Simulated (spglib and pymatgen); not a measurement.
Total pair distribution g(r) of the ideal crystal, all pairs weighted alike, broadened by a Gaussian of σ = 0.08 Å:

```csv
r (Å),g(r)
2.4,0.00
2.5,0.16
2.6,1.84
2.7,4.47
2.8,2.28
2.9,0.24
3.0,0.01
3.1,0.00
3.2,0.02
3.3,0.40
3.4,2.14
3.5,2.51
3.6,1.39
3.7,1.17
3.8,0.61
3.9,2.35
4.0,4.08
4.1,1.50
4.2,0.12
4.3,0.00
4.4,0.03
4.5,0.45
4.6,1.50
4.7,1.45
4.8,1.51
4.9,0.87
5.0,0.14
5.1,0.25
5.2,0.93
5.3,1.44
5.4,1.24
5.5,0.66
5.6,0.10
5.7,0.00
5.8,0.00
5.9,0.03
6.0,0.36
```

### Question
Which structure gives this pair distribution?
A) CsTaS3, P6₃mc (No. 186), a = b = 7.4276 Å, c = 6.0364 Å, α = β = 90.00°, γ = 120.00°
B) CsLuS2, P6₃/mmc (No. 194), a = b = 3.9892 Å, c = 16.0566 Å, α = β = 90.00°, γ = 120.00°
C) LuCuS2, P3m1 (No. 156), a = b = 3.8300 Å, c = 6.0658 Å, α = β = 90.00°, γ = 120.00°
D) LuTlS2, R-3m, hexagonal axes (No. 166), a = b = 3.9199 Å, c = 22.5047 Å, α = β = 90.00°, γ = 120.00°

### Answer
B, CsLuS2, P6₃/mmc (No. 194), a = b = 3.9892 Å, c = 16.0566 Å, α = β = 90.00°, γ = 120.00°

Other candidates: LuTlS2, DFT-relaxed, Materials Project mp-1001604; CsTaS3, DFT-relaxed, Materials Project mp-1225870; LuCuS2, DFT-relaxed, Materials Project mp-1001780.

Structure: Materials Project mp-1087532, relaxed with DFT. Analysis: spglib and pymatgen, 0.01 Å.
